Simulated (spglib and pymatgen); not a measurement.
## KGa3: one structure

```cif
data_Ga18K6
_chemical_formula_sum 'K6 Ga18'
_space_group_name_H-M_alt 'I-4m2'
_space_group_IT_number 119
_space_group_name_Hall 'I -4 -2'
_cell_length_a 6.23286
_cell_length_b 6.23286
_cell_length_c 14.71121
_cell_angle_alpha 90.000
_cell_angle_beta 90.000
_cell_angle_gamma 90.000
loop_
_atom_site_label
_atom_site_type_symbol
_atom_site_symmetry_multiplicity
_atom_site_Wyckoff_symbol
_atom_site_fract_x
_atom_site_fract_y
_atom_site_fract_z
_atom_site_occupancy
K1 K 4 f 0.00000 0.50000 0.12654 1
K2 K 2 b 0.00000 0.00000 0.50000 1
Ga1 Ga 8 i 0.20571 0.00000 0.27817 1
Ga2 Ga 8 i 0.30606 0.00000 0.10780 1
Ga3 Ga 2 a 0.00000 0.00000 0.00000 1
```

Q: Which lines does a powder of this crystal give with neutron radiation (λ = 1.5401 Å)?

A: Simulated powder pattern, neutron, λ = 1.5401 Å (kinematic, ideal powder, no thermal factors, coherent scattering alone; the 30 strongest lines at most, above 1 %, up to 2θ = 90°):

```tsv
2θ (°)	d (Å)	I/Imax (%)	hkl
15.42	5.739	100	(101)
28.61	3.116	24	(200)
31.13	2.870	24	(202)
31.65	2.824	77	(114)
32.66	2.739	89	(211)
33.65	2.661	28	(105)
37.79	2.378	40	(204)
42.79	2.111	34	(222)
43.96	2.057	38	(301)
44.74	2.024	49	(215)
45.50	1.991	28	(107)
47.11	1.927	67	(206)
47.47	1.913	22	(303)
47.72	1.904	57	(312)
53.30	1.717	30	(321)
53.97	1.697	30	(305)+(118)
56.05	1.639	34	(226)
56.37	1.630	35	(323)
59.23	1.558	36	(400)
62.22	1.490	22	(325)
64.62	1.441	27	(332)
69.88	1.345	32	(318)+(415)
70.45	1.335	42	(327)
78.92	1.212	35	(426)
79.19	1.208	39	(433)+(503)
80.84	1.188	25	(329)
81.56	1.179	25	(3 1 10)
83.19	1.160	74	(514)
83.73	1.154	34	(521)
84.91	1.141	33	(2 0 12)
```

Structure: Materials Project mp-181, relaxed with DFT. Worked out with spglib and pymatgen to 0.01 Å.
